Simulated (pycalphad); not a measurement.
All values are pycalphad results on the COST 507 light-alloy database (1999) (1 atm), not direct measurements. The database dates from 1999; later assessments differ in places, in temperatures and in the compounds included.

Problem. How does the equilibrium phase assembly of Mg-0.7331Cu-18.97Zn (wt.%) change on cooling from 1050 K to 350 K?

Solution. 
| T (K) | phases above | phases below |
|---|---|---|
| 853.2 | liquid | hcp + liquid |
| 662.0 | hcp + liquid | hcp + LAVES_C36 + liquid |
| 641.1 | hcp + LAVES_C36 + liquid | hcp + liquid + MGZN |
| 624.6 | hcp + liquid + MGZN | hcp + MGZN |
Changes were sought between steps of 25 K, so a narrower field can be missed.

Database names, with the compositions (at.%) that they take in these runs: LAVES_C36: Zn 53 Mg 34 Cu 13; MGZN: Zn 49 Mg 48 Cu 2.
